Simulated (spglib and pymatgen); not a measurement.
Simulated powder pattern, Cu Kα, λ = 1.54184 Å (kinematic, ideal powder, no thermal factors, no anomalous dispersion; the 14 strongest lines at most, above 1 %, up to 2θ = 90°):

| 2θ (°) | I/Imax (%) |
|---|---|
| 15.19 | 100 |
| 16.99 | 40 |
| 29.63 | 20 |
| 31.44 | 50 |
| 34.37 | 37 |
| 34.65 | 81 |
| 41.65 | 23 |
| 42.11 | 24 |
| 43.75 | 50 |
| 44.63 | 24 |
| 45.21 | 65 |
| 46.39 | 26 |
| 53.73 | 28 |
| 57.08 | 22 |

To which candidate does the pattern belong?
(A) Rb2MoS4, Pnma (No. 62), a = 9.7642 Å, b = 7.0615 Å, c = 12.5319 Å, α = β = γ = 90.00°
(B) Ag(Mo3S4)2, R-3, hexagonal axes (No. 148), a = b = 9.4097 Å, c = 10.9045 Å, α = β = 90.00°, γ = 120.00°
(C) V(MoS2)2, C2/m (No. 12), a = 12.8023 Å, b = 3.2270 Å, c = 6.0422 Å, α = γ = 90.00°, β = 114.32°
(D) In(Mo3S4)2, R-3, hexagonal axes (No. 148), a = b = 9.3138 Å, c = 11.4098 Å, α = β = 90.00°, γ = 120.00°

C, V(MoS2)2, C2/m (No. 12), a = 12.8023 Å, b = 3.2270 Å, c = 6.0422 Å, α = γ = 90.00°, β = 114.32°

Other candidates: In(Mo3S4)2, DFT-relaxed, Materials Project mp-1104377; Rb2MoS4, DFT-relaxed, Materials Project mp-18612; Ag(Mo3S4)2, DFT-relaxed, Materials Project mp-35109.

Coordinates from mp-555370 of the Materials Project (computed, not measured). Worked out with spglib and pymatgen to 0.01 Å.
